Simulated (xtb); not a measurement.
CF₃I, charge +1, doublet, from a rough starting geometry (a state made from the parent by changing its charge; the spin is typed, not shown lowest); GFN2-xTB (xtb 6.7.1).

Here is a job for xtb.
```
$ xtb mol.xyz --gfn 2 --chrg 1 --uhf 1 --opt vtight --json

# file mol.xyz
5

F     -0.63164843     1.21211697    -0.21857456
C     -0.13627539    -0.06575925     0.00249638
F     -0.64729252    -0.45749335     1.15158427
F     -0.59545093    -0.80369261    -1.01379260
I      2.00043674     0.04345909     0.04730025
```

Predict the main parts of the log of this xtb run.


```
   ID    Z sym.   atoms
    1    9 F      1, 3, 4
    2    6 C      2
    3   53 I      5

           -------------------------------------------------
          |                Calculation Setup                |
           -------------------------------------------------

           -------------------------------------------------
          |                 G F N 2 - x T B                 |
           -------------------------------------------------

          ...................................................
          :                      SETUP                      :
          :.................................................:
          :  # basis functions                  26          :
          :  # atomic orbitals                  25          :
          :  # shells                           11          :
          :  # electrons                        31          :
          :  max. iterations                   250          :
          :  Hamiltonian                  GFN2-xTB          :
          :  restarted?                      false          :
          :  GBSA solvation                  false          :
          :  PC potential                    false          :
          :  electronic temp.          300.0000000     K    :
          :  accuracy                    1.0000000          :
          :  -> integral cutoff          0.2500000E+02      :
          :  -> integral neglect         0.1000000E-07      :
          :  -> SCF convergence          0.1000000E-05 Eh   :
          :  -> wf. convergence          0.1000000E-03 e    :
          :  Broyden damping             0.4000000          :
          :  net charge                          1          :
          :  unpaired electrons                  1          :
          ...................................................

 iter      E             dE          RMSdq      gap      omega  full diag
   1    -19.1355372 -0.191355E+02  0.751E+00    5.09       0.0  T
   2    -19.3427767 -0.207239E+00  0.137E+01    3.90       1.0  T
   3    -19.4379159 -0.951393E-01  0.890E+00    4.19       1.0  T
   4    -19.5319098 -0.939939E-01  0.277E+00    4.89       1.0  T
   5    -19.5427830 -0.108733E-01  0.267E+00    5.08       1.0  T
   6    -19.5453452 -0.256220E-02  0.137E+00    5.22       1.0  T
   7    -19.5452998  0.454502E-04  0.135E+00    5.25       1.0  T
   8    -19.5442623  0.103747E-02  0.128E+00    5.29       1.0  T
   9    -19.5455270 -0.126473E-02  0.183E-01    5.28       1.0  T
  10    -19.5455454 -0.183711E-04  0.392E-01    5.27       1.0  T
  11    -19.5456045 -0.590717E-04  0.192E-01    5.28       1.0  T
  12    -19.5454463  0.158186E-03  0.524E-01    5.28       1.0  T
  13    -19.5455558 -0.109526E-03  0.216E-01    5.28       1.0  T
  14    -19.5455879 -0.321371E-04  0.220E-01    5.28       1.0  T
  15    -19.5456127 -0.247516E-04  0.368E-02    5.28       1.2  T
  16    -19.5456143 -0.157963E-05  0.113E-02    5.28       3.9  T
  17    -19.5456140  0.260007E-06  0.187E-02    5.28       2.4  T
  18    -19.5456143 -0.282261E-06  0.778E-04    5.28      57.5  T
  19    -19.5456143  0.150474E-08  0.156E-03    5.28      28.6  T
  20    -19.5456143 -0.141846E-08  0.695E-04    5.28      64.3  T

   *** convergence criteria satisfied after 20 iterations ***

         :::::::::::::::::::::::::::::::::::::::::::::::::::::
         ::                     SUMMARY                     ::
         :::::::::::::::::::::::::::::::::::::::::::::::::::::
         :: total energy             -19.507789265174 Eh    ::
         :: gradient norm              0.109950976483 Eh/a0 ::
         :: HOMO-LUMO gap              5.281664403871 eV    ::
         ::.................................................::
         :: SCC energy               -19.545614083814 Eh    ::
         :: -> isotropic ES            0.188337884183 Eh    ::
         :: -> anisotropic ES          0.013782642880 Eh    ::
         :: -> anisotropic XC         -0.018495704807 Eh    ::
[...]
 * total energy  :   -19.5077893 Eh     change       -0.3688392E-09 Eh
 * total energy  :   -19.5203731 Eh     change       -0.1258382E-01 Eh
 * total energy  :   -19.5320750 Eh     change       -0.1170187E-01 Eh
 * total energy  :   -19.5327446 Eh     change       -0.6696467E-03 Eh
 * total energy  :   -19.5329738 Eh     change       -0.2292226E-03 Eh
 * total energy  :   -19.5329910 Eh     change       -0.1714130E-04 Eh
 * total energy  :   -19.5330032 Eh     change       -0.1225616E-04 Eh
 * total energy  :   -19.5330039 Eh     change       -0.6314341E-06 Eh
 * total energy  :   -19.5330049 Eh     change       -0.1021221E-05 Eh
 * total energy  :   -19.5330049 Eh     change       -0.2181403E-07 Eh
   *** GEOMETRY OPTIMIZATION CONVERGED AFTER 10 ITERATIONS ***
         :: total energy             -19.533004893241 Eh    ::
[...]
         1        2.0000           -1.1827210             -32.1835
       ...           ...                  ...                  ...
         4        2.0000           -1.0474673             -28.5030
         5        2.0000           -0.9555863             -26.0028
         6        2.0000           -0.9269395             -25.2233
         7        2.0000           -0.9162114             -24.9314
         8        2.0000           -0.9162100             -24.9313
         9        2.0000           -0.8373194             -22.7846
        10        2.0000           -0.8373155             -22.7845
        11        2.0000           -0.8285748             -22.5467
        12        2.0000           -0.8285739             -22.5466
        13        2.0000           -0.8257968             -22.4711
        14        2.0000           -0.7459900             -20.2994
        15        1.5000           -0.7338071             -19.9679
        16        1.5000           -0.7338070             -19.9679 (HOMO)
        17                         -0.6095693             -16.5872 (LUMO)
        18                         -0.3254029              -8.8547
        19                         -0.3254027              -8.8547
        20                         -0.3116961              -8.4817
        21                         -0.3116936              -8.4816
        22                         -0.2093132              -5.6957
        23                         -0.1236368              -3.3643
        24                         -0.0057550              -0.1566
        25                         -0.0056962              -0.1550
      -------------------------------------------------------------
                  HL-Gap            0.1242377 Eh            3.3807 eV
             Fermi-level           -0.7027476 Eh          -19.1227 eV

     #   Z          covCN         q      C6AA      α(0)
     1   9 F        0.807    -0.002     9.374     3.617
     2   6 C        3.070     0.547    18.044     6.965
     3   9 F        0.807    -0.002     9.374     3.617
     4   9 F        0.807    -0.002     9.374     3.617
     5  53 I        0.766     0.457   339.704    31.819

 Mol. C6AA /au·bohr⁶  :        992.254603
 Mol. C8AA /au·bohr⁸  :      55528.148272
 Mol. α(0) /au        :         49.634418

Wiberg/Mayer (AO) data.
largest (>0.10) Wiberg bond orders for each atom

 ---------------------------------------------------------------------------
     #   Z sym  total        # sym  WBO       # sym  WBO       # sym  WBO
 ---------------------------------------------------------------------------
     1   9 F    1.381 --     2 C    1.137
     2   6 C    3.885 --     1 F    1.137     4 F    1.137     3 F    1.137
                             5 I    0.474
     3   9 F    1.381 --     2 C    1.137
     4   9 F    1.381 --     2 C    1.137
     5  53 I    0.762 --     2 C    0.474
 ---------------------------------------------------------------------------

Topologies differ in total number of bonds
Writing topology from bond orders to xtbtopo.mol

molecular dipole:
                 x           y           z       tot (Debye)
 q only:        1.555       0.007       0.029
   full:        1.782       0.012       0.034       4.531
molecular quadrupole (traceless):
                xx          xy          yy          xz          yz          zz
 q only:        8.361       0.210      -4.182       0.297       0.005      -4.179
  q+dip:       10.803       0.280      -5.403       0.388       0.007      -5.400
   full:       10.746       0.278      -5.375       0.386       0.007      -5.371

optimized geometry written to: xtbopt.xyz

           -------------------------------------------------
          | TOTAL ENERGY              -19.533004893241 Eh   |
          | GRADIENT NORM               0.000036809486 Eh/α |
          | HOMO-LUMO GAP               3.380680587094 eV   |
           -------------------------------------------------

normal termination of xtb
```
